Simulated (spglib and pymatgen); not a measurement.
VH: a form to analyse

A powder of VH is cubic.

Simulated powder pattern, Ag Kα, λ = 0.560885 Å (kinematic, ideal powder, no thermal factors, no anomalous dispersion; the 18 strongest lines at most, above 1 %, up to 2θ = 30°):

```
2θ (°)  I/Imax (%)
------  ----------
14.21          100
16.42           55
23.30           35
27.40           36
28.64           11
```

What lattice and cell parameters give these lines?

With 1/d² = (h² + k² + l²)/a², the values of sin²θ stand in the ratios 3 : 4 : 8 : 11 : 12. Centring F, a = 3.9275 Å, b = 3.9275 Å, c = 3.9275 Å, α = 90.00°, β = 90.00°, γ = 90.00°. Lines: 14.21° (111), 16.42° (200), 23.30° (220), 27.40° (311), 28.64° (222). The structure behind the pattern has space group Fm-3m (No. 225); the lines alone need not fix it.

Coordinates from mp-1002114 of the Materials Project (computed, not measured). Worked out with spglib and pymatgen to 0.01 Å.
